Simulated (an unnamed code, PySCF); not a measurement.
Gas-phase reaction (SMILES): CC[Si](F)(F)F [ethyl(trifluoro)silane] + Cl (HCl) → F[Si](F)(F)Cl [chloro(trifluoro)silane] + CC (C2H6); hydrogen chloride cleaves one Si-C bond, a model of a ligand-exchange step.

Geometries: B3LYP-D3(BJ)/def2-TZVP minima from the unnamed code, one conformer each, not searched for the lowest. Correlated levels leave the core frozen unless marked. Spin-orbit coupling is left out. Non-relativistic. CBS(X,Y): correlation extrapolated as X^-3; Hartree-Fock from the larger set. [CCSD(T)-MP2]/basis is that difference in the basis named. Thermal terms are rigid-rotor harmonic-oscillator values from B3LYP-D3(BJ) frequencies (unnamed code or PySCF) at 298.15 K and 1 atm. 1 Eh = 627.5095 kcal/mol.

```json
[
 {"species": "CC[Si](F)(F)F", "E, RI-MP2/CBS(cc-pV(T+d)Z,cc-pV(Q+d)Z)+[CCSD(T)-MP2]/cc-pV(T+d)Z (unnamed code) (Eh)": "-667.79492", "E, r2SCAN-D4/def2-TZVPD (unnamed code + dftd4) (Eh)": "-668.45841", "H - E (Eh)": "0.08345"},
 {"species": "Cl (HCl)", "E, RI-MP2/CBS(cc-pV(T+d)Z,cc-pV(Q+d)Z)+[CCSD(T)-MP2]/cc-pV(T+d)Z (unnamed code) (Eh)": "-460.37804", "E, r2SCAN-D4/def2-TZVPD (unnamed code + dftd4) (Eh)": "-460.78611", "H - E (Eh)": "0.01000"},
 {"species": "F[Si](F)(F)Cl", "E, RI-MP2/CBS(cc-pV(T+d)Z,cc-pV(Q+d)Z)+[CCSD(T)-MP2]/cc-pV(T+d)Z (unnamed code) (Eh)": "-1048.48637", "E, r2SCAN-D4/def2-TZVPD (unnamed code + dftd4) (Eh)": "-1049.47859", "H - E (Eh)": "0.01742"},
 {"species": "CC (C2H6)", "E, RI-MP2/CBS(cc-pV(T+d)Z,cc-pV(Q+d)Z)+[CCSD(T)-MP2]/cc-pV(T+d)Z (unnamed code) (Eh)": "-79.71807", "E, r2SCAN-D4/def2-TZVPD (unnamed code + dftd4) (Eh)": "-79.79874", "H - E (Eh)": "0.07887"}
]
```

Question: Work out ΔE and ΔH at 298.15 K at the first level, then ΔH at the second.

Answer: 
1. ΔE = [(-1048.48637) + (-79.71807)] - [(-667.79492) + (-460.37804)] = -0.03148 Eh = -19.8 kcal/mol at RI-MP2/CBS(cc-pV(T+d)Z,cc-pV(Q+d)Z)+[CCSD(T)-MP2]/cc-pV(T+d)Z.
2. The terms H - E add up to 0.00284 Eh, so ΔH = (-0.03148 + (0.00284))×627.5095 = -18.0 kcal/mol.
3. At r2SCAN-D4/def2-TZVPD the same steps give ΔE = -20.6 and ΔH = -18.8 kcal/mol, a shift of -0.8 from the first level.
4. These values are not checked against measurement here, since the tables used lack a sound gas-phase enthalpy of formation for at least one species.
